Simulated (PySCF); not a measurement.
Gas-phase reaction: Na2Br2 = 2 NaBr

Computed with PySCF and rigid-rotor harmonic-oscillator thermochemistry at 1 bar. † marks an energy on the PBE0/def2-TZVP geometry and frequencies. MP2 and CCSD(T) freeze the core. All species are closed-shell singlets. B3LYP is the form with VWN-RPA correlation. For Na the outer core is correlated in a valence basis, which is rough. Br: all electrons, no relativistic terms. MP2 isn't extrapolated to the basis-set limit; its ΔH°(298 K) is 208.7 kJ in def2-SVP and 192.9 kJ in def2-TZVPP. CCSD(T) isn't extrapolated to the basis-set limit; its ΔH°(298 K) is 208.8 kJ in def2-SVP and 192.3 kJ in def2-TZVPP. The harmonic model lacks anharmonicity and excited electronic states, which grow with temperature; levels with a mode under 35 cm⁻¹ are left out. Soft modes under 120 cm⁻¹ make the harmonic entropy rough for Na2Br2.

ΔH° and ΔS° at 298 K: B3LYP/def2-TZVP† 177 kJ, 128 J/K; BLYP/def2-TZVP† 170 kJ, 128 J/K; CCSD(T)/def2-SVP† 209 kJ, 128 J/K; CCSD(T)/def2-TZVPP† 192 kJ, 128 J/K; HF/def2-TZVP† 179 kJ, 128 J/K; MP2/def2-SVP† 209 kJ, 128 J/K.

Task: With the heat capacities included, give log10 K (1 bar) at 500, 1000, 1400, 1600, 2500 K from B3LYP/def2-TZVP†, BLYP/def2-TZVP†, CCSD(T)/def2-SVP†, CCSD(T)/def2-TZVPP†, HF/def2-TZVP†, MP2/def2-SVP†.

Result: 
| T (K) | B3LYP/def2-TZVP† | BLYP/def2-TZVP† | CCSD(T)/def2-SVP† | CCSD(T)/def2-TZVPP† | HF/def2-TZVP† | MP2/def2-SVP† |
|---|---|---|---|---|---|---|
| 500 | -11.9 | -11.1 | -15.1 | -13.4 | -12.0 | -15.1 |
| 1000 | -2.8 | -2.4 | -4.4 | -3.6 | -2.8 | -4.4 |
| 1400 | -0.2 | 0.1 | -1.4 | -0.8 | -0.3 | -1.4 |
| 1600 | 0.5 | 0.8 | -0.5 | 0.1 | 0.5 | -0.5 |
| 2500 | 2.5 | 2.6 | 1.8 | 2.2 | 2.4 | 1.8 |
